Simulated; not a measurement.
**Worked sum: energy of one form of BN over another**

This concerns the energy of one form of BN over another. The value is E(A) − E(B), in meV per atom.

A: BN (P4₂/mnm), 8 atoms in the cell; this is a structure built by hand that this text hasn't matched to a measured one.
```
CELL_PARAMETERS angstrom
      0.00000     0.00000     2.54965
      4.42326     0.00000     0.00000
      0.00000     4.42326     0.00000
ATOMIC_POSITIONS crystal
  B  0.00000 0.17427 0.17427
  B  0.00000 0.82573 0.82573
  B  0.50000 0.32573 0.67427
  B  0.50000 0.67427 0.32573
  N  0.00000 0.18737 0.81263
  N  0.00000 0.81263 0.18737
  N  0.50000 0.68737 0.68737
  N  0.50000 0.31263 0.31263
```

B: BN (wurtzite, P6₃mc), 4 atoms in the cell. Conventional cell: a = 2.555 Å, b = 2.555 Å, c = 4.225 Å, α = 90.00°, β = 90.00°, γ = 120.00°.

Method: PAW, neutral cells at 0 K with nuclei at rest, on structures from PBE. The program runs with its default PAW set. A dispersion term (D3(BJ), or D4 for r2SCAN) was computed beside these levels and is taken off wherever the name lacks it. No phonons were computed, so the higher form may be unstable once its symmetry is let go.

Total energies of the cells in eV, at zero smearing width. They compare only within one column; the weights balance every element.

```csv
cell,atoms,weight,PBE
A: BN (P4₂/mnm),8,+1,-2168.29173
B: BN (wurtzite),4,−2,-1084.48291
```

PBE: (-2168.29173) − 2 × (-1084.48291) = 0.674 eV; dividing by 8 atoms gives 84 meV/atom.

What follows from the PBE value: Against the thermal energy at 300 K, k_BT = 25.9 meV, the difference of 84.3 meV per atom is 3.3 k_BT. To turn the order at 1000 K, where k_BT = 86.2 meV, the higher one would need 0.98 k_B per atom more entropy.
